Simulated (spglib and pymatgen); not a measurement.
# ErMn$_{2}$ in P6₃/mmc

Space group P6₃/mmc (No. 194); a = b = 5.459 Å, c = 8.870 Å, α = β = 90.00°, γ = 120.00°

```
atom  site  symmetry       x       y       z
----  ----  --------  ------  ------  ------
Er      4f       3m.  0.3333  0.6667  0.0680
Mn      6h       mm2  0.3366  0.1683  0.2500
Mn      2a      -3m.  0.0000  0.0000  0.0000
```

**Question.** Generate every atomic position in the conventional cell.

**Answer.** 12 atoms, in fractional coordinates:

| atom | x | y | z |
|---|---|---|---|
| Er | 0.3333 | 0.6667 | 0.0680 |
| Er | 0.3333 | 0.6667 | 0.4320 |
| Er | 0.6667 | 0.3333 | 0.5680 |
| Er | 0.6667 | 0.3333 | 0.9320 |
| Mn | 0.1683 | 0.3366 | 0.7500 |
| Mn | 0.1683 | 0.8317 | 0.7500 |
| Mn | 0.3366 | 0.1683 | 0.2500 |
| Mn | 0.6634 | 0.8317 | 0.7500 |
| Mn | 0.8317 | 0.1683 | 0.2500 |
| Mn | 0.8317 | 0.6634 | 0.2500 |
| Mn | 0.0000 | 0.0000 | 0.0000 |
| Mn | 0.0000 | 0.0000 | 0.5000 |

The structure is the DFT-relaxed one (GGA, GGA+U or r2SCAN) of Materials Project entry mp-11855. By spglib and pymatgen, symprec 0.01 Å.
